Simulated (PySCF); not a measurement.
Gas-phase reaction: SnF2 + 2 H ⇌ SnH2F2

Energies from PySCF, thermal terms from the rigid-rotor harmonic-oscillator model, ideal gas at 1 bar. † marks an energy on the PBE0/def2-TZVP geometry and frequencies. MP2 and CCSD(T) freeze the core. Open shells (unrestricted): H (multiplicity 2); the rest are closed-shell singlets. Sn: scalar-relativistic def2 core potential, no spin-orbit coupling. SnH2F2: computed as isolated molecules; such fragments, hydroxides, amides, oligomers or adducts are transient or little studied in the gas. MP2 isn't extrapolated to the basis-set limit; its ΔH°(298 K) is -367.6 kJ in def2-SVP and -362.6 kJ in def2-TZVPP. CCSD(T) isn't extrapolated to the basis-set limit; its ΔH°(298 K) is -384.0 kJ in def2-SVP and -396.2 kJ in def2-TZVPP. The harmonic model lacks anharmonicity and excited electronic states, which grow with temperature; levels with a mode under 35 cm⁻¹ are left out.

ΔH° and ΔS° at 298 K: CCSD(T)/def2-TZVPP† -396 kJ, -219 J/K; HF/def2-TZVP† -304 kJ, -219 J/K; M06-2X/def2-TZVP† -391 kJ, -219 J/K; MP2/def2-TZVPP† -363 kJ, -219 J/K; PBE/def2-TZVP† -353 kJ, -219 J/K; PBE0/def2-QZVP† -374 kJ, -219 J/K.

### Question
With the heat capacities included, give log10 K (1 bar) at 600, 800, 1200, 1800, 2500 K from CCSD(T)/def2-TZVPP†, HF/def2-TZVP†, M06-2X/def2-TZVP†, MP2/def2-TZVPP†, PBE/def2-TZVP†, PBE0/def2-QZVP†.

### Answer
| T (K) | CCSD(T)/def2-TZVPP† | HF/def2-TZVP† | M06-2X/def2-TZVP† | MP2/def2-TZVPP† | PBE/def2-TZVP† | PBE0/def2-QZVP† |
|---|---|---|---|---|---|---|
| 600 | 22.8 | 14.8 | 22.4 | 19.9 | 19.1 | 20.9 |
| 800 | 14.1 | 8.1 | 13.7 | 11.9 | 11.3 | 12.6 |
| 1200 | 5.3 | 1.3 | 5.1 | 3.9 | 3.5 | 4.4 |
| 1800 | -0.5 | -3.2 | -0.7 | -1.5 | -1.8 | -1.2 |
| 2500 | -3.8 | -5.7 | -3.9 | -4.5 | -4.7 | -4.2 |
